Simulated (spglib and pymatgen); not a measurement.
# Te2O3F2 structure problem

```
Te2O3F2
1.0
    5.14560     0.00000     0.00000
   -0.29208     6.24382     0.00000
   -2.37971    -1.13314     6.35864
Te O F
4 6 4
Direct
  0.61374   0.90306   0.21217
  0.38626   0.09694   0.78783
  0.86763   0.52388   0.75759
  0.13237   0.47612   0.24241
  0.88623   0.64940   0.06839
  0.11377   0.35060   0.93161
  0.47919   0.63188   0.29104
  0.52081   0.36812   0.70896
  0.64054   0.18211   0.06563
  0.35946   0.81789   0.93437
  0.66999   0.95451   0.70805
  0.33001   0.04549   0.29195
  0.10240   0.69958   0.47281
  0.89760   0.30042   0.52719
```

**Question.** Compute the reciprocal basis b1, b2, b3 (a_i·b_j = 2π δ_ij).

**Answer.** rows in 1/Å:
```
1.2211  0.0571  0.4672
0.0000  1.0063  0.1793
0.0000  0.0000  0.9881
```

Zone volume 1.214 Å⁻³.

**Question.** Reduce the Γ-centred 8×6×6 Monkhorst–Pack mesh by symmetry and time reversal: how many points are left?

**Answer.** 148 of 288.

Coordinates from mp-29185 of the Materials Project (computed, not measured). Worked out with spglib and pymatgen to 0.01 Å.
